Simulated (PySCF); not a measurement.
Gas-phase reaction: 3 HCN + NH3 → 2 N2 + C3H6 (propylene)

Method: PySCF energies plus ideal-gas RRHO corrections (1 bar). The comparison is the NASA 1993 polynomial table, which mixes measured and estimated data. † marks an energy on the PBE0/def2-TZVP geometry and frequencies; other levels use their own. CCSD(T) freezes the core. All species are closed-shell singlets. CCSD(T) isn't extrapolated to the basis-set limit; its ΔH°(298 K) is -360.9 kJ in def2-SVP and -330.0 kJ in def2-TZVPP. The harmonic model lacks anharmonicity and excited electronic states, which grow with temperature; levels with a mode under 35 cm⁻¹ are left out. Internal rotation in C3H6 (propylene) is treated as a harmonic vibration of one conformer, which makes the entropy rough.

ΔH° and ΔS° at 298 K: table -339 kJ, -148 J/K; CCSD(T)/def2-SVP† -361 kJ, -149 J/K; PBE0/def2-SVP† -378 kJ, -149 J/K; PBE0/def2-TZVP -355 kJ, -149 J/K.

### Question
With the heat capacities included, give log10 K at 600, 800, 1200, 1400, 2500 K for each.

### Answer
```json
[
 {"T (K)": "600", "table": "21.6", "CCSD(T)/def2-SVP†": "23.5", "PBE0/def2-SVP†": "25.0", "PBE0/def2-TZVP": "23.0"},
 {"T (K)": "800", "table": "14.1", "CCSD(T)/def2-SVP†": "15.6", "PBE0/def2-SVP†": "16.7", "PBE0/def2-TZVP": "15.2"},
 {"T (K)": "1200", "table": "6.6", "CCSD(T)/def2-SVP†": "7.6", "PBE0/def2-SVP†": "8.4", "PBE0/def2-TZVP": "7.4"},
 {"T (K)": "1400", "table": "4.5", "CCSD(T)/def2-SVP†": "5.4", "PBE0/def2-SVP†": "6.0", "PBE0/def2-TZVP": "5.2"},
 {"T (K)": "2500", "table": "-1.1", "CCSD(T)/def2-SVP†": "-0.4", "PBE0/def2-SVP†": "-0.1", "PBE0/def2-TZVP": "-0.5"}
]
```
Ten kJ in ΔG° is worth 0.87 decades in K at 600 K and 0.21 at 2500 K. Holding ΔH° and ΔS° at their 298 K values would give -0.7 (table), -0.2 (CCSD(T)/def2-SVP†), 0.1 (PBE0/def2-SVP†) at 2500 K.
